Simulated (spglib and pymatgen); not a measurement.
## Pr5Si3 structure problem

Pr5Si3: tetragonal, a = 7.8932 Å, b = 7.8932 Å, c = 13.9592 Å, α = 90.00°, β = 90.00°, γ = 90.00°.

### Question
Give the spacings of the planes (1 1 -2) and (1 2 -1) and the angle between them.

### Answer
d(1 1 -2) = 4.359 Å, d(1 2 -1) = 3.422 Å, angle between normals 29.4°; both lie in the zone [3 -1 1].

### Question
Give the spacings of the planes (1 -1 1) and (-2 2 1) and the angle between them.

### Answer
d(1 -1 1) = 5.182 Å, d(-2 2 1) = 2.737 Å, angle between normals 146.9°; both lie in the zone [-1 -1 0].

### Question
Compute d for (-1 -1 2) and (-2 2 1) and their interplanar angle.

### Answer
d(-1 -1 2) = 4.359 Å, d(-2 2 1) = 2.737 Å, angle between normals 83.0°; both lie in the zone [-5 -3 -4].

The structure is the DFT-relaxed one (GGA, GGA+U or r2SCAN) of Materials Project entry mp-1105764. By spglib and pymatgen, symprec 0.01 Å.
